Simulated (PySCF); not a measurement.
Gas-phase reaction: 2 AlHCl2 → AlCl3 + AlCl + 2 H

Energies from PySCF, thermal terms from the rigid-rotor harmonic-oscillator model, ideal gas at 1 bar. † marks an energy on the PBE0/def2-TZVP geometry and frequencies; other levels use their own. MP2 and CCSD(T) freeze the core. Open shells (unrestricted): H (multiplicity 2); the rest are closed-shell singlets. AlHCl2: computed as isolated molecules; such fragments, hydroxides, amides, oligomers or adducts are transient or little studied in the gas. MP2 isn't extrapolated to the basis-set limit; its ΔH°(298 K) is 481.6 kJ in def2-SVP and 494.4 kJ in def2-TZVPP. CCSD(T) isn't extrapolated to the basis-set limit; its ΔH°(298 K) is 491.8 kJ in def2-SVP and 507.8 kJ in def2-TZVPP. The harmonic model lacks anharmonicity and excited electronic states, which grow with temperature; levels with a mode under 35 cm⁻¹ are left out.

ΔH° and ΔS° at 298 K: CCSD(T)/def2-TZVPP† 508 kJ, 194 J/K; MP2/def2-TZVPP† 494 kJ, 194 J/K; PBE0/def2-TZVP 497 kJ, 194 J/K; r2SCAN/def2-TZVP† 520 kJ, 194 J/K; LDA/def2-TZVP† 541 kJ, 194 J/K; ωB97M-V/def2-TZVP† 504 kJ, 194 J/K.

With the heat capacities included, give log10 K (1 bar) at 500, 800, 1200, 1400, 1800 K from CCSD(T)/def2-TZVPP†, MP2/def2-TZVPP†, PBE0/def2-TZVP, r2SCAN/def2-TZVP†, LDA/def2-TZVP†, ωB97M-V/def2-TZVP†.


| T (K) | CCSD(T)/def2-TZVPP† | MP2/def2-TZVPP† | PBE0/def2-TZVP | r2SCAN/def2-TZVP† | LDA/def2-TZVP† | ωB97M-V/def2-TZVP† |
|---|---|---|---|---|---|---|
| 500 | -42.8 | -41.4 | -41.6 | -44.1 | -46.2 | -42.4 |
| 800 | -22.7 | -21.8 | -21.9 | -23.5 | -24.8 | -22.4 |
| 1200 | -11.4 | -10.8 | -10.9 | -11.9 | -12.9 | -11.2 |
| 1400 | -8.2 | -7.7 | -7.8 | -8.6 | -9.4 | -8.1 |
| 1800 | -3.9 | -3.5 | -3.6 | -4.2 | -4.8 | -3.8 |
